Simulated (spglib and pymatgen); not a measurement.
```cif
data_Au4In2Y4
_chemical_formula_sum 'Y4 In2 Au4'
_space_group_name_H-M_alt 'P4/mbm'
_space_group_IT_number 127
_space_group_name_Hall '-P 4 2ab'
_cell_length_a 7.82192
_cell_length_b 7.82192
_cell_length_c 3.82671
_cell_angle_alpha 90.000
_cell_angle_beta 90.000
_cell_angle_gamma 90.000
loop_
_atom_site_label
_atom_site_type_symbol
_atom_site_symmetry_multiplicity
_atom_site_Wyckoff_symbol
_atom_site_fract_x
_atom_site_fract_y
_atom_site_fract_z
_atom_site_occupancy
Y1 Y 4 h 0.16995 0.33005 0.50000 1
In1 In 2 a 0.00000 0.00000 0.00000 1
Au1 Au 4 g 0.37076 0.12924 0.00000 1
```

Question: What layers does a cut along (100) meet, and what is the surface unit cell?

Answer: Surface mesh 3.827 Å × 7.822 Å, angle 90.0°, area 29.93 Å². The stacking repeats (up to a lateral shift) every 7.822 Å. Layers (atoms within 0.1 Å grouped), per mesh:

```
layer  height (Å)  atoms  gap to next (Å)
-----  ----------  -----  ---------------
1            0.00      Y             0.32
2            0.32     Au             1.01
3            1.33     In             1.01
4            2.34     Au             0.32
5            2.66      Y             1.25
6            3.91      Y             0.32
7            4.23     Au             1.01
8            5.24     In             1.01
9            6.25     Au             0.32
10           6.57      Y             1.25
```

The structure is the DFT-relaxed one (GGA, GGA+U or r2SCAN) of Materials Project entry mp-1079933. By spglib and pymatgen, symprec 0.01 Å.
